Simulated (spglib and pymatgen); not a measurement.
ErTm$_{3}$ in P6₃/mmc

Space group P6₃/mmc (No. 194); a = 7.0638 Å, b = 7.0638 Å, c = 5.6857 Å, α = 90.00°, β = 90.00°, γ = 120.00°

```csv
atom,site,symmetry,x,y,z
Er,2d,-6m2,0.6667,0.3333,0.2500
Tm,6h,mm2,0.1664,0.3329,0.2500
```

In a 2×2×2 supercell of the conventional cell, repeated periodically, the Er atom at (0.6667, 0.3333, 0.2500) of the first cell is removed; no atom relaxes.

Q: Give the symmetry of the changed crystal and its independent sites.

A: Hexagonal, point group -6m2 (order 12, from 24), Pearson symbol hP63. Geometry alone; nothing is said of energy. Sites in one of the equivalent settings:

Space group P-6m2 (No. 187); a = b = 14.1277 Å, c = 11.3713 Å, α = β = 90.00°, γ = 120.00°

| atom | site | symmetry | x | y | z |
|---|---|---|---|---|---|
| Er | 6n | .m. | 0.3333 | 0.1667 | 0.2500 |
| Er | 2h | 3m. | 0.3333 | 0.6667 | 0.2500 |
| Er | 1b | -6m2 | 0.0000 | 0.0000 | 0.5000 |
| Er | 3j | mm2 | 0.0000 | 0.5000 | 0.0000 |
| Er | 3k | mm2 | 0.5000 | 0.5000 | 0.5000 |
| Tm | 6l | m.. | 0.0002 | 0.2501 | 0.0000 |
| Tm | 6m | m.. | 0.0002 | 0.2501 | 0.5000 |
| Tm | 3j | mm2 | 0.5002 | 0.2501 | 0.0000 |
| Tm | 3k | mm2 | 0.5002 | 0.2501 | 0.5000 |
| Tm | 3j | mm2 | 0.2499 | 0.4998 | 0.0000 |
| Tm | 3k | mm2 | 0.2499 | 0.4998 | 0.5000 |
| Tm | 6n | .m. | 0.0835 | 0.1669 | 0.2500 |
| Tm | 12o | 1 | 0.0835 | 0.4165 | 0.2500 |
| Tm | 6n | .m. | 0.5835 | 0.1669 | 0.2500 |

Structure: Materials Project mp-1184302, relaxed with DFT. By spglib and pymatgen, symprec 0.01 Å.
